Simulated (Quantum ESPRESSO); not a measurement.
```
Cs2RbI6Sb
1.0
    0.00000     6.52455     6.52455
    6.52455     0.00000     6.52455
    6.52455     6.52455     0.00000
Cs Rb Sb I
2 1 1 6
Direct
  0.75000   0.75000   0.75000
  0.25000   0.25000   0.25000
  0.50000   0.50000   0.50000
  0.00000   0.00000   0.00000
  0.76772   0.23228   0.23228
  0.23228   0.76772   0.76772
  0.23228   0.76772   0.23228
  0.76772   0.23228   0.76772
  0.23228   0.23228   0.76772
  0.76772   0.76772   0.23228
```
The geometry is a computed Materials Project entry, not a measured one. It is Cs2RbSbI6 in Fm-3m; whether this form has been observed was not checked. Stability against distortions was not tested.

A lattice sum over point charges, one formal value an element (Cs +1, Rb +1, Sb +3, I -1), with no Sternheimer factor, costs far less than a self-consistent run. Taken along the main axis of each site's self-consistent tensor, it gives:

```csv
site,"V along that axis, point charges (a.u.)"
"I (atoms 5, 6, 7, 8, 9, 10)",0.027
```

Q: How do the values of a PBE PAW density (pw.x of a modified build of Quantum ESPRESSO, JTH datasets) with the all-electron reconstruction of Petrilli and co-workers compare?

A: 
```json
[
 {"site": "I", "Vzz, PAW (a.u.)": "3.911", "PAW over point charges": "140"}
]
```
  Cores are frozen. I had no test against all-electron runs. Spin–orbit coupling is left out, a limit on I.
